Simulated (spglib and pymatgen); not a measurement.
# ZrPRu in Pnma

```cif
data_P4Ru4Zr4
_chemical_formula_sum 'Zr4 P4 Ru4'
_space_group_name_H-M_alt 'Pnma'
_space_group_IT_number 62
_space_group_name_Hall '-P 2ac 2n'
_cell_length_a 6.45151
_cell_length_b 3.88284
_cell_length_c 7.31374
_cell_angle_alpha 90.000
_cell_angle_beta 90.000
_cell_angle_gamma 90.000
loop_
_atom_site_label
_atom_site_type_symbol
_atom_site_symmetry_multiplicity
_atom_site_Wyckoff_symbol
_atom_site_fract_x
_atom_site_fract_y
_atom_site_fract_z
_atom_site_occupancy
Zr1 Zr 4 c 0.02105 0.75000 0.18171 1
P1 P 4 c 0.22402 0.25000 0.37939 1
Ru1 Ru 4 c 0.34911 0.25000 0.06099 1
```

**Question.** How many optical modes are there at Γ, of which symmetry, and which show in IR and Raman spectra?

**Answer.** Point group mmm, 12 atoms in the primitive cell, 36 modes. Γ = 6Ag + 3B1g + 6B2g + 3B3g + 3Au + 6B1u + 3B2u + 6B3u. Acoustic: B1u + B2u + B3u. IR active: 5B1u + 2B2u + 5B3u. Raman active: 6Ag + 3B1g + 6B2g + 3B3g. Silent: 3Au. (Labels as in phonopy's character tables, standard setting.)

The structure is the DFT-relaxed one (GGA, GGA+U or r2SCAN) of Materials Project entry mp-22268. (spglib and pymatgen; tolerance 0.01 Å.)
